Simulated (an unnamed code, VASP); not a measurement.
# Mo2NOF (Mo2NOF MXene monolayer): VASP beside the unnamed code, part 2 of 2

One calculation is typed for both programs; each brings its own data sets. How far apart do they land? Of the first pair: The structure shown is the start of the unnamed-code relaxation below; VASP solves that cell, so the two are compared at the walk's first step.

VASP 6.6.1 and the unnamed code.

So far: Set-up; the unnamed code: relaxation, PBE with D3(BJ); VASP: single point, PBE with D3(BJ), start cell, pair 1.

## (3) VASP: single point, PBE with D3(BJ), start cell, pair 1 (continued)

Level of this step: PBE with D3(BJ), no spin polarisation; plane waves and PAW (F, Mo_sv, N, O) (VASP).

Numbers of over 12 decimals in the logs are rounded to 6 here.

OUTCAR, selected parts (step 3):

```text
ion  position               nearest neighbor table
   1  0.333  0.667  0.445-   2 1.96   2 1.96   2 1.96
   2  0.667  0.333  0.469-   1 1.96   1 1.96   1 1.96   4 2.07   4 2.07   4 2.07   3 2.89   3 2.89
                             3 2.89
   3  0.333  0.667  0.527-   5 2.05   5 2.05   5 2.05   4 2.07   4 2.07   4 2.07   2 2.89   2 2.89
                             2 2.89
   4  0.000  0.000  0.498-   2 2.07   3 2.07   3 2.07   2 2.07   2 2.07   3 2.07
   5  0.667  0.333  0.555-   3 2.05   3 2.05   3 2.05

  LATTYP: Found a hexagonal cell.
 ALAT       =     2.9532360000
 C/A-ratio  =    13.4834920067

 Subroutine GETGRP returns: Found  6 space group operations
 (whereof  6 operations were pure point group operations)

The static configuration has the point symmetry C_3v.

 Found     19 irreducible k-points:

   k-points           NKPTS =     19   k-points in BZ     NKDIM =     19   number of bands    NBANDS=     29

   dimension x,y,z NGX =    24 NGY =   24 NGZ =  300
   dimension x,y,z NGXF=    48 NGYF=   48 NGZF=  600

   ENCUT  =  520.0 eV  38.22 Ry    6.18 a.u.   5.49  5.49 74.04*2*pi/ulx,y,z

   NELECT =      46.0000    total number of electrons

 k-points in reciprocal lattice and weights: Automatic mesh
   0.00000000  0.00000000  0.00000000       0.007
   0.08333333  0.00000000  0.00000000       0.042
   0.16666667  0.00000000  0.00000000       0.042
   0.25000000  0.00000000  0.00000000       0.042
   0.33333333  0.00000000  0.00000000       0.042
   0.41666667  0.00000000  0.00000000       0.042
   0.50000000  0.00000000  0.00000000       0.021
   0.08333333  0.08333333  0.00000000       0.042
   0.16666667  0.08333333  0.00000000       0.083
[...]
0.33333333  0.25000000  0.00000000       0.083
   0.33333333  0.33333333  0.00000000       0.014

 dipolmoment           0.000000      0.000000      0.163893 electrons x Angstroem

 average (electrostatic) potential at core
       1 -86.1098       2 -84.3169       3 -84.6847       4 -72.5666       5 -78.1143

 E-fermi :  -1.4580

 k-point     1 :       0.0000    0.0000    0.0000
  band No.  band energies     occupation
    ...
     21      -3.8870      2.00000
     22      -3.8870      2.00000
     23      -2.9490      2.00000
     24      -1.7531      1.99455
     25      -1.7531      1.99455
     26      -0.8571      0.00001
     27      -0.1633      0.00000
     28      -0.1008      0.00000
     29      -0.1008      0.00000

 k-point     2 :       0.0833    0.0000    0.0000
  band No.  band energies     occupation
    ...
     21      -3.8611      2.00000
     22      -3.6071      2.00000
     23      -2.9529      2.00000
     24      -1.6656      1.96904
     25      -1.6557      1.96235
     26      -0.7974      0.00000
     27      -0.3253      0.00000
     28      -0.0335      0.00000
     29       0.2068      0.00000

 k-point     3 :       0.1667    0.0000    0.0000
  band No.  band energies     occupation
    ...
     20      -5.8192      2.00000
     21      -4.1083      2.00000
     22      -3.0639      2.00000
     23      -2.6314      2.00000
     24      -1.5417      1.68412
     25      -1.3222      0.12404
     26      -0.5995      0.00000
     27      -0.2951      0.00000
     28       0.1259      0.00000
     29       0.7645      0.00000

 Edisp (eV)   -1.29016

  Total      14.29758    14.29758    11.40844    -0.00000     0.00000     0.00000
  in kB      76.16331    76.16329    60.77284    -0.00000     0.00000     0.00000
  external pressure =       71.03 kB  Pullay stress =        0.00 kB

  energy-cutoff  :      520.00
  volume of cell :      300.77
      direct lattice vectors                 reciprocal lattice vectors
     2.953236000  0.000000000  0.000000000     0.338611611  0.195497535  0.000000000
    -1.476618000  2.557577000  0.000000000     0.000000000  0.390995071  0.000000000
     0.000000000  0.000000000 39.819934000     0.000000000  0.000000000  0.025113050

 POSITION                                       TOTAL-FORCE (eV/Angst)
 -----------------------------------------------------------------------------------
      0.00000      1.70505     17.70000        -0.000000      0.000000     -7.396677
      1.47662      0.85253     18.65851         0.000000     -0.000000      5.997574
      0.00000      1.70505     20.98904         0.000000      0.000000      1.885912
      0.00000      0.00000     19.82378        -0.000000     -0.000000     -0.741926
      1.47662      0.85253     22.11993        -0.000000     -0.000000      0.255117
 -----------------------------------------------------------------------------------
    total drift:                                0.000000     -0.003085     -0.001598

  FREE ENERGIE OF THE ION-ELECTRON SYSTEM (eV)
  ---------------------------------------------------
  free  energy   TOTEN  =       -40.8512418348 eV

  energy  without entropy=      -40.8102593552  energy(sigma->0) =      -40.83075059

 vacuum level on the upper side and lower side of the slab         4.559         0.633

 total charge
# of ion       s       p       d       tot
------------------------------------------
    1        1.748   4.453   0.000   6.200
    2        2.273   6.240   4.308  12.820
    3        2.297   6.264   3.997  12.559
    4        1.247   2.600   0.000   3.847
    5        1.581   3.410   0.000   4.991
--------------------------------------------------
tot          9.146  22.967   8.305  40.418

[... 3 further parts left out ...]
```

This run has no spin polarisation, so a moment on Mo, if there is one, isn't seen.

## (4) Side by side

Known differences besides the potentials themselves: the unnamed code cuts the interaction across the vacuum, VASP repeats the sheet with a dipole correction (LDIPOL); the cutoff is 420 eV in the unnamed code and 520 eV in VASP. Total energies have different zeros and are not compared.

Forces (eV/Å; atoms numbered as in POSCAR):

```csv
atom,"unnamed code x, y, z","VASP x, y, z"
F1,"0.000, 0.000, -7.290","0.000, 0.000, -7.397"
Mo2,"0.000, 0.000, 5.933","0.000, 0.000, 5.998"
Mo3,"0.000, 0.000, 1.878","0.000, 0.000, 1.886"
N4,"0.000, 0.000, -0.732","0.000, 0.000, -0.742"
O5,"0.000, 0.000, 0.211","0.000, 0.000, 0.255"
```

The forces differ by 34 meV/Å r.m.s., which is 1.4 % of the r.m.s. force of 2.515 eV/Å (both taken over all components). Where the cell holds vacuum, a pressure given here is an average over it and none of the material.

## (5) the unnamed code: relaxation, PBE with D3(BJ)

This run makes the geometry at which the two programs are then compared.

The structure compared here is the end of the unnamed-code relaxation.

This is the run of step 2 again, met here at its other cell.

## (6) VASP: single point, PBE with D3(BJ), relaxed cell, pair 2

The same cell, functional, mesh and smearing now go to VASP, with its own data sets.

Contents of INCAR:

```
SYSTEM = Mo2NOF
PREC = Accurate
ENCUT = 520
EDIFF = 1E-06
NELM = 120
ISMEAR = -1
SIGMA = 0.05
LREAL = .FALSE.
ALGO = Normal
GGA = PE
IVDW = 12
NBANDS = 29
LASPH = .TRUE.
LORBIT = 11
LWAVE = .FALSE.
LCHARG = .FALSE.
ISIF = 2
LDIPOL = .TRUE.
IDIPOL = 3
DIPOL = 0.5 0.5 0.499
LVHAR = .TRUE.
GGA_COMPAT = .FALSE.
NELMDL = -8
KPAR = 2
```

Contents of POSCAR:

```
Mo2NOF
1.0
    2.7847841711      0.0000000000      0.0000000000
   -1.3923920856      2.4116938362      0.0000000000
    0.0000000000      0.0000000000     39.8199344235
F Mo N O
1 2 1 1
Direct
    0.3333333333      0.6666666667      0.4256240362
    0.6666666667      0.3333333333      0.4637465725
    0.3333333333      0.6666666667      0.5372400111
    0.0000000000      0.0000000000      0.4981661151
    0.6666666667      0.3333333333      0.5687296109
```

Contents of KPOINTS:

```
Automatic mesh
0
Gamma
12 12 1
0 0 0
```

The projector-augmented-wave data sets are F, Mo_sv, N and O (PBE family, release 64).

Command:

```bash
mpirun -np 2 vasp_std
```

Output:

```text
[... set-up lines as in an earlier step ...]
 entering main loop
       N       E                     dE             d eps       ncg     rms          rms(c)
DAV:   1     0.442760359638E+03    0.44276E+03   -0.25561E+04  1446   0.130E+03
DAV:   2    -0.140062103664E+02   -0.45677E+03   -0.44707E+03  1462   0.355E+02
DAV:   3    -0.480642369682E+02   -0.34058E+02   -0.33200E+02  1301   0.965E+01
DAV:   4    -0.490662683658E+02   -0.10020E+01   -0.97371E+00  1482   0.156E+01
[...]
DAV:  29    -0.421940446376E+02   -0.31323E-05   -0.67576E-07   669   0.707E-03    0.530E-03
DAV:  30    -0.421940489557E+02   -0.43181E-05   -0.14916E-06   883   0.113E-02    0.984E-04
DAV:  31    -0.421940493864E+02   -0.43072E-06   -0.44151E-07   586   0.423E-03
   1 F= -.43513364E+02 E0= -.43502621E+02  d E =-.214859E-01
```

Parts of OUTCAR (step 6):

```text
 Edisp (eV)   -1.31931

  Total       0.21120     0.21120     0.19330    -0.00000    -0.00000     0.00000
  in kB       1.26529     1.26529     1.15807    -0.00000    -0.00000     0.00000
  external pressure =        1.23 kB  Pullay stress =        0.00 kB

 POSITION                                       TOTAL-FORCE (eV/Angst)
 -----------------------------------------------------------------------------------
     -0.00000      1.60780     16.94832        -0.000000      0.000000     -0.055313
      1.39239      0.80390     18.46636         0.000000     -0.000000      0.016581
     -0.00000      1.60780     21.39286         0.000000      0.000000     -0.041036
      0.00000      0.00000     19.83694        -0.000000      0.000000      0.003164
      1.39239      0.80390     22.64678        -0.000000      0.000000      0.076603
 -----------------------------------------------------------------------------------
    total drift:                                0.000000     -0.000000      0.000381

  FREE ENERGIE OF THE ION-ELECTRON SYSTEM (eV)
  ---------------------------------------------------
  free  energy   TOTEN  =       -43.5133635935 eV

  energy  without entropy=      -43.4918776817  energy(sigma->0) =      -43.50262064

[... 1 part as in an earlier step ...]

[... 2 further parts left out ...]
[key lines of the parts left out:]
E-fermi :  -3.3546
```

## (7) Differences

Forces (eV/Å; atoms numbered as in POSCAR):

```csv
atom,"unnamed code x, y, z","VASP x, y, z"
F1,"0.000, 0.000, -0.002","0.000, 0.000, -0.055"
Mo2,"0.000, 0.000, 0.001","0.000, 0.000, 0.017"
Mo3,"0.000, 0.000, 0.001","0.000, 0.000, -0.041"
N4,"0.000, 0.000, -0.002","0.000, 0.000, 0.003"
O5,"0.000, 0.000, 0.002","0.000, 0.000, 0.077"
```

The forces differ by 26 meV/Å r.m.s., where the r.m.s. force is 0.001 eV/Å in the unnamed code and 0.027 eV/Å in VASP: the atoms lie near their places of rest in the unnamed code, so a percentage would say little (all taken over all components). Where the cell holds vacuum, a pressure given here is an average over it and none of the material.

## (8) Summary of results

```
r.m.s. force difference (single point, PBE with D3(BJ), start cell, pair 1)   : 1.4 % of the r.m.s. force
r.m.s. force difference (single point, PBE with D3(BJ), relaxed cell, pair 2) : 26 meV/Å
```

What this shows: The r.m.s. force difference is 26 meV/Å (single point, PBE with D3(BJ), relaxed cell, pair 2), beyond the 12 meV/Å picked in this series as the mark of a large difference. What causes the difference of the single point, PBE with D3(BJ), relaxed cell, pair 2 pair stays open here. Such differences can come from data sets, numerical settings and the points named under the comparisons, not from the functional's error against experiment.

[Lines on the potential files, build, host, timing and source positions are cut from VASP's logs without a mark.]

[Logs are printed without paths, hosts, clocks, repeated set-up lines and the standing remarks that a program may print on its own settings, such as how far it seeks lower states.]

[Hosts, paths, dates, database ids (printed as entryN), source tags and the programs' standing remarks are cut or masked in the printed files.]

[VASP runs that did not converge can be left out without a line of their own.]
